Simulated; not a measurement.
# How many bands does the GW gap of KSrCeNbO6 (F-43m) need?, part 2 of 2

How do accuracy and time trade against each other in G0W0 on KSrCeNbO6 (F-43m)?

G0W0 on PBE, plane waves, PAW; PAW set soft_1. Known limits of the many-body steps: not at the basis limit; f levels unsure; no spin polarisation; f levels unsure; no spin-orbit coupling; coarse k mesh.

So far. Step 4 (843 empty bands, screening to 180 eV): Against the run with 4×4×4 mesh, 392 empty bands, screening to 108 eV, PAW set soft_1 files, the gap moves by +0.08 eV.

In doubt: one-shot GW on d or f shells is unsure (steps 2, 3, 4, 5, 6, 7), so the values of those runs are not to be relied on.

### 5. Changing the k mesh: 2×2×2 mesh, 392 empty bands, screening to 108 eV, PAW set soft_1 files

A second mesh at equal bands and cutoff isolates the sampling error. Bands and cutoff differ from the step before, so it is read against an earlier run that matches them.

Contents of input.yaml:

```yaml
crystal:
  lattice:
    - [0.0, 4.25313035, 4.25313035]
    - [4.25313035, 0.0, 4.25313035]
    - [4.25313035, 4.25313035, 0.0]
  atoms:
    - { symbol: K, position: [0.75, 0.75, 0.75] }
    - { symbol: Sr, position: [0.25, 0.25, 0.25] }
    - { symbol: Ce, position: [0.0, 0.0, 0.0] }
    - { symbol: Nb, position: [0.5, 0.5, 0.5] }
    - { symbol: O, position: [0.73719106, 0.26280894, 0.26280894] }
    - { symbol: O, position: [0.26280894, 0.73719106, 0.73719106] }
    - { symbol: O, position: [0.73719106, 0.73719106, 0.26280894] }
    - { symbol: O, position: [0.26280894, 0.26280894, 0.73719106] }
    - { symbol: O, position: [0.26280894, 0.73719106, 0.26280894] }
    - { symbol: O, position: [0.73719106, 0.26280894, 0.73719106] }
kpoints:
  mp_grid: { grid: [2, 2, 2] }
hamiltonian:
  xc: pbe
  pseudopotentials: { kind: paw, paw: { folder: soft_1 } }
scf:
  occupations: { method: fixed }
gw:
  n_empty_bands: 392
  ecut_chi: 108
  qp_bands: [v3, c3]
  qp_kpoints: band_edges
  screening: { model: contour_deformation }
```

Started as:

```
$ dft run input.yaml --threads 2 --pin off --max-ram 92160MiB --backend cuda --events-out ev --progress --plain --runs-dir out --devices 1 --max-vram 13GiB
```

Numbers of over 12 decimals in the logs are rounded to 6 here.

The program printed:

```text
GPUs: using 1 of 1 available (devices: 1).
[...]
GPU FFT provider: cuFFT
GPU libraries: cuBLAS 13.8.2, cuFFT 12.4.0, cuSOLVER 12.3.4
Crystal: 10 atoms, lattice volume = 153.871 Å³
Basis set: ecut = 420 eV, 2975 PW (Γ)
Bands: 50, of which v1, the nominal top of the filled ones, is band 40 counted from 1 (39 counted from 0)
Symmetry: 24 space group operations
[...]
k-points: 3 of 8
[...]
2    39      7.3314   -26.6439     4.1415   -22.3876  0.7138     7.2162     7.2165  root
     2    40      7.6984   -25.4671     4.7817   -20.4006  0.7037     7.4117     7.4137  root
     2    41      9.8422   -22.5705   -12.9447   -37.5054  0.5665    12.2840    11.8325  root ?
     2    42     10.1016   -23.4536   -12.2602   -37.7151  0.5686    12.5206    12.1028  root ?
     2    43     10.1016   -23.4536   -12.2602   -37.7151  0.5686    12.5206    12.1028  root ?
[key lines of the parts left out:]
SCF converged after 12 iterations
Free energy (F): -19628.027692 eV
Fermi energy:    7.738618 eV
```

Elapsed: 6 s, on 1 × NVIDIA H100 80GB HBM3 (shared by 6 runs) with 2 threads of AMD EPYC 7R13 (Zen 3), shared host; peak memory 1.3 GiB.

This step gave:

```
bands summed                                 : 432
RPA ε∞ on this mesh (eigenvalues)            : 5.559, 5.559, 5.559
plane waves in the screening matrix          : 387
G0W0 gap on the mesh                         : 4.366 eV
k of the valence top                         : 0, 0, 0
k of the conduction bottom                   : 0, 0, 0
starting gap on the mesh                     : 2.093 eV
least direct G0W0 gap on the computed points : 4.366 eV
```

Against the run with 4×4×4 mesh, 392 empty bands, screening to 108 eV, PAW set soft_1 files, the gap moves by +0.04 eV, while the start moved by +0.03 eV.

### 6. Changing the frequency model: 4×4×4 mesh, 843 empty bands, screening to 180 eV, plasmon pole, PAW set soft_1 files

A plasmon pole stands in for the full frequency dependence of the screening; this run shows what that costs in accuracy. Bands and cutoff differ from the step before, so it is read against an earlier run that matches them.

input.yaml, as its differences from that of step 5:

```diff
@@ -17,3 +17,3 @@
 kpoints:
-  mp_grid: { grid: [2, 2, 2] }
+  mp_grid: { grid: [4, 4, 4] }
 hamiltonian:
@@ -24,6 +24,6 @@
 gw:
-  n_empty_bands: 392
-  ecut_chi: 108
+  n_empty_bands: 843
+  ecut_chi: 180.0
   qp_bands: [v3, c3]
   qp_kpoints: band_edges
-  screening: { model: contour_deformation }
+  screening: { model: godby_needs }
```

The program printed:

```text
GPUs: using 1 of 1 available (devices: 1).
[...]
GPU FFT provider: cuFFT
GPU libraries: cuBLAS 13.8.2, cuFFT 12.4.0, cuSOLVER 12.3.4
Crystal: 10 atoms, lattice volume = 153.871 Å³
Basis set: ecut = 420 eV, 2975 PW (Γ)
Bands: 50, of which v1, the nominal top of the filled ones, is band 40 counted from 1 (39 counted from 0)
Symmetry: 24 space group operations
[...]
k-points: 8 of 64 (time reversal used)
[...]
7    39      7.4399   -25.9152     4.2325   -21.3457  0.7545     7.1022     7.1030  root
     7    40      7.4742   -25.7638     4.3123   -21.1064  0.7525     7.1284     7.1292  root
     7    41      9.7865   -22.6073   -12.4450   -37.5598  0.6735    12.4098    12.2940  root ?
     7    42     10.0098   -23.0605   -11.4065   -36.9020  0.6790    12.5290    12.4448  root
     7    43     10.0160   -23.0860   -11.3636   -36.8805  0.6790    12.5312    12.4469  root
[key lines of the parts left out:]
SCF converged after 12 iterations
Free energy (F): -19628.123554 eV
Fermi energy:    7.714596 eV
```

The job ended after 83 s (1 × NVIDIA H100 80GB HBM3 (shared by 6 runs) with 2 threads; peak memory 5.9 GiB).

Numbers from this step:

```yaml
bands_summed: 883
plasmon_pole_fit_frequency: 26.77 eV
rpa_eps_infinity_on_this_mesh_eigenvalues: 5.324, 5.324, 5.324
plane_waves_in_the_screening_matrix: 869
g0w0_gap_on_the_mesh: 4.932 eV
k_of_the_valence_top: 0, 0, 0
k_of_the_conduction_bottom: 0, 0, 0
starting_gap_on_the_mesh: 2.060 eV
least_direct_g0w0_gap_on_the_computed_points: 4.932 eV
```

Against the run with 4×4×4 mesh, 843 empty bands, screening to 180 eV, PAW set soft_1 files, the gap moves by +0.53 eV.

### 7. Changing the files and raising the bands: 4×4×4 mesh, 1250 empty bands, screening to 234 eV, hard PAW files

Other atomic data (hard PAW) test the pseudisation: the cutoff goes from 420 to 930 eV, with the same valence electrons. Bands and screening cutoff change too, so the step is no clean test of the files.

This step: G0W0 on PBE, plane waves, PAW.

input.yaml, as its differences from that of step 6:

```diff
@@ -20,3 +20,3 @@
   xc: pbe
-  pseudopotentials: { kind: paw, paw: { folder: soft_1 } }
+  pseudopotentials: { kind: paw, source: dft }
 scf:
@@ -24,6 +24,6 @@
 gw:
-  n_empty_bands: 843
-  ecut_chi: 180.0
+  n_empty_bands: 1250
+  ecut_chi: 234.0
   qp_bands: [v3, c3]
   qp_kpoints: band_edges
-  screening: { model: godby_needs }
+  screening: { model: contour_deformation }
```

The program printed:

```text
GPUs: using 1 of 1 available (devices: 1).
[...]
GPU FFT provider: cuFFT
GPU libraries: cuBLAS 13.8.2, cuFFT 12.4.0, cuSOLVER 12.3.4
Crystal: 10 atoms, lattice volume = 153.871 Å³
Basis set: ecut = 930 eV, 9841 PW (Γ)
Bands: 50, of which v1, the nominal top of the filled ones, is band 40 counted from 1 (39 counted from 0)
Symmetry: 24 space group operations
[...]
k-points: 8 of 64 (time reversal used)
[...]
7    39      7.4590   -25.9081     3.9537   -21.3354  0.7056     6.8302     6.8400  root
     7    40      7.4934   -25.7574     4.0386   -21.0966  0.7024     6.8610     6.8712  root
     7    41      9.8131   -22.5436   -13.1074   -37.4739  0.5604    11.9329    11.6360  root ?
     7    42     10.0351   -22.9875   -12.0567   -36.8044  0.5691    12.0620    11.7952  root ?
     7    43     10.0413   -23.0139   -12.0156   -36.7845  0.5689    12.0618    11.7962  root ?
[key lines of the parts left out:]
SCF converged after 15 iterations
Free energy (F): -19643.260880 eV
Fermi energy:    7.734341 eV
```

Run time: 2.9 min. Hardware: 1 × NVIDIA H100 80GB HBM3 (shared by 6 runs) with 2 threads; peak memory 5.7 GiB.

Numbers from this step:

| Property | Result |
| --- | --- |
| bands summed | 1290 |
| RPA ε∞ on this mesh (eigenvalues) | 5.316, 5.316, 5.316 |
| plane waves in the screening matrix | 1243 |
| G0W0 gap on the mesh | 4.545 eV |
| k of the valence top | 0, 0, 0 |
| k of the conduction bottom | 0, 0, 0 |
| starting gap on the mesh | 2.067 eV |
| least direct G0W0 gap on the computed points | 4.545 eV |

Against the run with 4×4×4 mesh, 843 empty bands, screening to 180 eV, PAW set soft_1 files, the gap moves by +0.14 eV.

### 8. The runs together

Times are wall times on 1 × NVIDIA H100 80GB HBM3 (shared by 6 runs) with 2 threads of AMD EPYC 7R13 (Zen 3), shared host, good to a factor of about two.

| mesh | files | frequency | bands summed | cutoff (eV) | start (eV) | G0W0 (eV) | time | host memory (GiB) |
| --- | --- | --- | --- | --- | --- | --- | --- | --- |
| 4×4×4 | PAW set soft_1 | contour deformation | 178 | 54 | 2.060 | 4.736 | 8.7 s | 1.2 |
| 4×4×4 | PAW set soft_1 | contour deformation | 432 | 108 | 2.060 | 4.322 | 14 s | 1.6 |
| 4×4×4 | PAW set soft_1 | contour deformation | 883 | 180 | 2.060 | 4.401 | 61 s | 2.6 |
| 2×2×2 | PAW set soft_1 | contour deformation | 432 | 108 | 2.093 | 4.366 | 6 s | 1.3 |
| 4×4×4 | PAW set soft_1 | plasmon pole | 883 | 180 | 2.060 | 4.932 | 83 s | 5.9 |
| 4×4×4 | hard PAW | contour deformation | 1290 | 234 | 2.067 | 4.545 | 2.9 min | 5.7 |

How the two edges are built up, in eV (the quasiparticle level is the starting level plus Σx plus Σc less Vxc):

| run | edge | start | Σx | Σc | Vxc | Z | QP |
| --- | --- | --- | --- | --- | --- | --- | --- |
| 178 bands | valence top | 7.71 | -25.48 | 4.93 | -20.51 | 0.71 | 7.68 |
| 178 bands | conduction bottom | 9.78 | -22.51 | -12.25 | -37.41 | 0.58 | 12.42 |
| 432 bands | valence top | 7.71 | -25.48 | 4.70 | -20.51 | 0.70 | 7.44 |
| 432 bands | conduction bottom | 9.78 | -22.51 | -12.90 | -37.41 | 0.57 | 11.77 |
| 883 bands | valence top | 7.71 | -25.48 | 4.48 | -20.51 | 0.70 | 7.23 |
| 883 bands | conduction bottom | 9.78 | -22.51 | -13.04 | -37.41 | 0.56 | 11.63 |

### 9. Summary of results

| Property | Result |
| --- | --- |
| 178 bands, 54 eV | 4.736 eV |
| 432 bands, 108 eV | 4.322 eV |
| 883 bands, 180 eV | 4.401 eV |
| mesh and start | 4×4×4, PBE |

From 178 to 883 bands the gap moves by −0.33 eV while the time grows 6.9-fold. Σc changes by −0.45 eV at the valence top and −0.79 eV at the conduction bottom, so the levels themselves move more than the gap between them. The gap turns back along the series, so no limit is drawn from it. On the 2×2×2 mesh in place of 4×4×4 the gap differs by +0.04 eV, of which +0.03 eV is already in the start. The plasmon-pole model gives +0.53 eV against contour deformation, 23 % of the correction, and saved no time in this program. With hard PAW files and 1290 bands the gap is 4.55 eV. Empty 4f levels lie among the conduction bands. Their place in the start is unsure; it enters the screening, and the edge itself where they lie low. The runs have no spin polarisation. For a closed low-spin shell that is the natural state; where a d or f shell is open it is a constraint, and the gap is then not the crystal's own. The compound holds f electrons or empty f levels, where one-shot G0W0 is unsure. The many-body steps are scalar-relativistic: spin-orbit coupling is not in them. The program marks a band-edge row as in doubt, so the gap is less sure than its digits.

[Paths, hosts, dates, memory and timing lines, banners, echoed tables and standing remarks are left out of the program output.]

[Logs are printed without paths, hosts, clocks, repeated set-up lines and the standing remarks that a program may print on its own settings, such as how far it seeks lower states.]

[Runs of the session that timed out or met a known fault of the program may be left out.]

[Cells called generated may have been cut or substituted from an entry of the Crystallography Open Database or the Materials Project.]

[Hosts, paths, dates, database ids (printed as entryN), source tags and the programs' standing remarks are cut or masked in the printed files.]
